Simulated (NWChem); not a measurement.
```tsv
	SMILES	formula	geometry optimised at
A	C[O][Mg][SH]	CH4MgOS	PBE0/def2-SVP
B	C/C=C(\F)Cl	C3H4ClF	B3LYP/6-31G* (spherical d)
C	Cl[SiH2]C	CH5ClSi	PBE-D3(BJ)/def2-SVP
D	ClB([SiH3])OC	CH6BClOSi	PBE-D3(BJ)/def2-SVP
```

Q: Rank by dipole moment, lowest first, as NWChem gives it at PBE/6-311++G**. Flexible species stand in one conformer each, which need not be the lowest.

A: A (1.27 D), B (1.84 D), C (2.12 D), D (2.60 D)
